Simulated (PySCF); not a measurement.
Gas-phase reaction: 4 CH2F + 2 C2HF → 6 CHF + C2H4

Method: PySCF energies (xtb for GFN2) plus ideal-gas RRHO corrections (1 bar). † marks an energy on the PBE0/def2-TZVP geometry and frequencies; other levels use their own. MP2 freezes the core. 6-31G* has spherical d functions here. Open shells (unrestricted): CH2F (multiplicity 2); the rest are closed-shell singlets. GFN2 has no spin-polarisation term. B3LYP is the form with VWN-RPA correlation. CH2F, CHF: computed as isolated molecules; such fragments, hydroxides, amides, oligomers or adducts are transient or little studied in the gas. MP2 isn't extrapolated to the basis-set limit.

| level | ΔH°(298 K), kJ |
|---|---|
| B3LYP/6-31G* | 876 |
| GFN2-xTB | 1031 |
| MP2/def2-TZVPP† | … |
| PBE/def2-TZVP† | … |
| PBE0/def2-TZVP | 969 |

What belongs in the gaps?


- MP2/def2-TZVPP†, ΔH°(298 K), kJ: 956
- PBE/def2-TZVP†, ΔH°(298 K), kJ: 946
